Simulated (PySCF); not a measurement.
Gas-phase reaction: 3 GaH + 2 N + NH3 → 3 GaNH2

Computed with PySCF (xtb for GFN2) and rigid-rotor harmonic-oscillator thermochemistry at 1 bar. † marks an energy on the PBE0/def2-TZVP geometry and frequencies; other levels use their own. CCSD(T) freezes the core. 6-31G* has spherical d functions here. Open shells (unrestricted): N (multiplicity 4); the rest are closed-shell singlets. GFN2 has no spin-polarisation term. B3LYP is the form with VWN-RPA correlation. Ga: all electrons, no relativistic terms. GaH, GaNH2: computed as isolated molecules; such fragments, hydroxides, amides, oligomers or adducts are transient or little studied in the gas. CCSD(T) isn't extrapolated to the basis-set limit; its ΔH°(298 K) is -1112.6 kJ in def2-SVP and -1195.2 kJ in def2-TZVPP. The harmonic model lacks anharmonicity and excited electronic states, which grow with temperature; levels with a mode under 35 cm⁻¹ are left out.

ΔH° and ΔS° at 298 K: B3LYP/6-31G* -1196 kJ, -342 J/K; B3LYP/def2-TZVP† -1245 kJ, -344 J/K; BLYP/def2-TZVP† -1275 kJ, -344 J/K; CCSD(T)/def2-TZVPP† -1195 kJ, -344 J/K; GFN2-xTB -1936 kJ, -347 J/K.

Question: With the heat capacities included, give log10 K (1 bar) at 500, 800, 1000, 1200, 1400 K from B3LYP/6-31G*, B3LYP/def2-TZVP†, BLYP/def2-TZVP†, CCSD(T)/def2-TZVPP†, GFN2-xTB.

Answer: 
```csv
T (K),B3LYP/6-31G*,B3LYP/def2-TZVP†,BLYP/def2-TZVP†,CCSD(T)/def2-TZVPP†,GFN2-xTB
500,107.0,112.0,115.2,106.8,184.0
800,60.0,63.2,65.1,59.9,108.0
1000,44.4,46.9,48.4,44.3,82.7
1200,33.9,36.0,37.3,33.8,65.7
1400,26.5,28.2,29.3,26.4,53.6
```
